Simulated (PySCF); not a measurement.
Gas-phase reaction: 2 NaI ⇌ Na₂I₂

Computed with PySCF and rigid-rotor harmonic-oscillator thermochemistry at 1 bar. † marks an energy on the PBE0/def2-TZVP geometry and frequencies; other levels use their own. MP2 freezes the core. All species are closed-shell singlets. For Na the outer core is correlated in a valence basis, which is rough. I: scalar-relativistic def2 core potential, no spin-orbit coupling. MP2 isn't extrapolated to the basis-set limit.

ωB97X-V/def2-TZVP† gives ΔH°(298 K) = -176 kJ.

Problem. What do MP2/def2-TZVPP†, PBE0/def2-TZVP, LDA/def2-TZVP† give?

Solution. MP2/def2-TZVPP†: -178 kJ; PBE0/def2-TZVP: -168 kJ; LDA/def2-TZVP†: -179 kJ. For scale, ΔH°(298 K) is -176 kJ at this level, -173 kJ at ωB97M-V/def2-TZVP†, and runs from -184 to -125 kJ over the 18 levels computed.
